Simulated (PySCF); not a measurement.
Gas-phase reaction: 4 H3SiGeH3 + H2 ⇌ 4 GeH4 + i-Si4H10

Energies from PySCF, thermal terms from the rigid-rotor harmonic-oscillator model, ideal gas at 1 bar. † marks an energy on the PBE0/def2-TZVP geometry and frequencies; other levels use their own. CCSD(T) freezes the core. 6-31G* has spherical d functions here. All species are closed-shell singlets. B3LYP is the form with VWN-RPA correlation. Ge: all electrons, no relativistic terms. CCSD(T) isn't extrapolated to the basis-set limit.

PBE/def2-TZVP† gives ΔH°(298 K) = 29 kJ.

Question: What do CCSD(T)/def2-SVP†, HF/def2-TZVP†, B3LYP/6-31G* give?

Answer: CCSD(T)/def2-SVP†: 0 kJ; HF/def2-TZVP†: 12 kJ; B3LYP/6-31G*: 36 kJ. For scale, ΔH°(298 K) is 29 kJ at this level, 29 kJ at ωB97M-V/def2-TZVP†, and runs from 0 to 36 kJ over the 17 levels computed.
